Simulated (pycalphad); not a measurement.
Source of the numbers: pycalphad with the COST 507 light-alloy database (1999); pressure 1 atm. The database dates from 1999; later assessments differ in places, in temperatures and in the compounds included. Amounts are mole fractions of atoms.

Q: Give the equilibrium state of Cr-81.42Zn (wt.%) at 650 K.

A: CRZN13, fraction 0.837, with 94.2 Zn wt.%; BCC_A2, fraction 0.163, with 0.01 Zn wt.%.

Q: Give the equilibrium state of Cr-81.42Zn (wt.%) at 1075 K.

A: LIQUID, fraction 0.803, with 97.4 Zn wt.%; BCC_A2, fraction 0.197, with 0.01 Zn wt.%.

Database names, with the compositions (at.%) that they take in these runs: CRZN13: Zn 93 Cr 7. BCC_A2 is bcc.
